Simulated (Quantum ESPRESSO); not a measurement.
# Quadrupole interaction in Ba2MgH6

```xyz
9
Lattice="5.7178 0.0000 0.0000 -2.8589 4.9518 0.0000 0.0000 0.0000 4.5383" Properties=species:S:1:pos:R:3 pbc="T T T"
Ba     2.8589     1.6506     1.2119
Ba     0.0000     3.3012     3.3264
Mg     0.0000     0.0000     0.0000
H      2.8589     3.2646     3.5187
H      0.0000     1.6872     1.0196
H      1.4612     0.8436     3.5187
H      1.3977     4.1082     1.0196
H      4.2566     0.8436     3.5187
H     -1.3977     4.1082     1.0196
```
The geometry is a computed Materials Project entry, not a measured one. It is Ba2MgH6 in P-3m1; whether this form has been observed was not checked. Stability against distortions was not tested.

Convention: |Vzz| is the largest principal value, η_Q = (Vxx − Vyy)/Vzz, |C_Q| = |eQVzz/h|. Cores are frozen. Against all-electron runs on small test molecules, this scheme's |Vzz| missed by −3 to +1 % on H. Ba, Mg had no test against all-electron runs. Spin–orbit coupling is left out, a limit on Ba.

Quadrupole moments taken as inputs (sizes, barn, from the tables of PySCF and pymatgen): ¹³⁷Ba 0.245, ²⁵Mg 0.199, ²H 0.00286.

Question: What do the calculations give at each independent site (field gradients by a PBE PAW density (pw.x of a modified build of Quantum ESPRESSO, JTH datasets) with the all-electron reconstruction of Petrilli and co-workers, 30 Ha, k-mesh 5×5×5 through Γ)?…

Answer: 
```
site                        site symmetry  Vzz (a.u.)   η_Q   ∣C_Q∣ (MHz)
--------------------------  -------------  ----------  ----  ------------
Ba (atoms 1, 2)                        3m      -0.412  0.00  23.7 (¹³⁷Ba)
Mg (atom 3)                           -3m       0.091  0.00   4.26 (²⁵Mg)
H (atoms 4, 5, 6, 7, 8, 9)              m       0.027  0.23    0.018 (²H)
```
